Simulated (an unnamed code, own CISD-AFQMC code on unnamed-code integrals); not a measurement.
H3BN, SMILES `[BH-]N` (excited triplet) (charge -1, multiplicity 3). This triplet is an excited state, 1.18 eV above the relaxed singlet at the level frozen-core CCSD(T)/aug-cc-pVTZ // PBE0-D3(BJ)/def2-TZVPD (unnamed code).

Z-matrix (Å, degrees):
```
N
H 1 1.0149
H 1 1.0149 2 109.63
B 1 1.4717 2 118.90 3 -141.54
H 4 1.2165 1 130.53 2 69.00
```
Charge -1, spin multiplicity 3.

Frozen-core correlation energies in aug-cc-pVDZ at a geometry from PBE0-D3(BJ)/def2-TZVPD, on an HF energy of -80.79346 Ha (<S^2> = 2.01). Wave-function levels are from the unnamed code, the walk from an own CISD-AFQMC code on the unnamed code integrals (time step 0.005/Ha, trial state from CCSD amplitudes, largest double 0.04).

| level | correlation energy (mHa) |
|---|---|
| MP2 | -269.0 |
| CCSD | -293.1 |
| CCSD(T) | -303.1 |

**Question.** What correlation energy does phaseless AFQMC give, and where does it lie among these levels?

**Answer.** -303.6 ± 0.3 mHa (one standard error). AFQMC minus each level: MP2 -34.6 mHa, CCSD -10.4 mHa, CCSD(T) -0.5 mHa.
